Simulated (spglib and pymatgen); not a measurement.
Cs2NdAgBr6: cubic, a = 11.5529 Å, b = 11.5529 Å, c = 11.5529 Å, α = 90.00°, β = 90.00°, γ = 90.00°.

**Question.** Give the spacings of the planes (312) and (3 1 -1) and the angle between them.

**Answer.** d(312) = 3.088 Å, d(3 1 -1) = 3.483 Å, angle between normals 49.9°; both lie in the zone [-1 3 0].

**Question.** Compute d for (130) and (-2 2 1) and their interplanar angle.

**Answer.** d(130) = 3.653 Å, d(-2 2 1) = 3.851 Å, angle between normals 65.1°; both lie in the zone [3 -1 8].

**Question.** Compute d for (-1 0 3) and (-2 0 3) and their interplanar angle.

**Answer.** d(-1 0 3) = 3.653 Å, d(-2 0 3) = 3.204 Å, angle between normals 15.3°; both lie in the zone [0 -1 0].

Coordinates from mp-1112944 of the Materials Project (computed, not measured). (spglib and pymatgen; tolerance 0.01 Å.)
